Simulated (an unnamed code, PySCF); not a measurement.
Spin states of HORu (SMILES [OH][Ru]), each relaxed with B3LYP-D3(BJ)/def2-TZVP.
State 1 (charge 0, multiplicity 4):
```xyz
3

Ru    -0.918    -0.682    -0.892
O      0.305    -0.097     0.442
H      0.580     0.826     0.380
```
State 2 (charge 0, multiplicity 6):
| atom | x (Å) | y (Å) | z (Å) |
|---|---|---|---|
| Ru | -0.9757 | -0.7859 | -0.9196 |
| O | 0.2663 | -0.0136 | 0.3528 |
| H | 0.6762 | 0.8468 | 0.4965 |

Singlets are restricted, other states unrestricted; no spin–orbit coupling, no relativity up to Kr; see below for the cores. The largest T1 diagnostic is 0.060.

Codes used: unnamed code (Gaussian basis) for Hartree–Fock, density functionals and correlated methods; PySCF for the dispersion terms. Values without a source in brackets are computed. In def2 rows elements past Kr take small-core potentials, without spin–orbit coupling.

### Question
One of these levels gives 13.81 kcal/mol for the energy of the multiplicity-6 state less that of the multiplicity-4 state. Which?
A. PBE-D3(BJ)/def2-TZVPP
B. BHLYP/def2-TZVPP
C. r2SCAN/def2-TZVPP
D. PBE0/def2-TZVPP

### Answer
A, PBE-D3(BJ)/def2-TZVPP. The others give 5.98 (r2SCAN/def2-TZVPP), 9.68 (PBE0/def2-TZVPP), 8.76 (BHLYP/def2-TZVPP)

The unnamed code is an electronic-structure program.
